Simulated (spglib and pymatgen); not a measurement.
**CsNdS2: a form to analyse**

```yaml
crystal:
  lattice:
    - [2.11604, 1.22170, 8.11424]
    - [-2.11604, 1.22170, 8.11424]
    - [0.00000, -2.44340, 8.11424]
  atoms:
    - { symbol: Cs, position: [0.00000, 0.00000, 0.00000] }
    - { symbol: Nd, position: [0.50000, 0.50000, 0.50000] }
    - { symbol: S, position: [0.77103, 0.77103, 0.77103] }
    - { symbol: S, position: [0.22897, 0.22897, 0.22897] }
```

### Question
Give it as an XYZ file.

### Answer

```xyz
4
Lattice="2.1160 1.2217 8.1142 -2.1160 1.2217 8.1142 0.0000 -2.4434 8.1142" Properties=species:S:1:pos:R:3 pbc="T T T"
Cs     2.1160     1.2217     8.1142
Nd     0.0000     0.0000    12.1714
S      0.0000     0.0000    18.7690
S      0.0000     0.0000     5.5738
```

Structure: Materials Project mp-9081, relaxed with DFT. (spglib and pymatgen; tolerance 0.01 Å.)
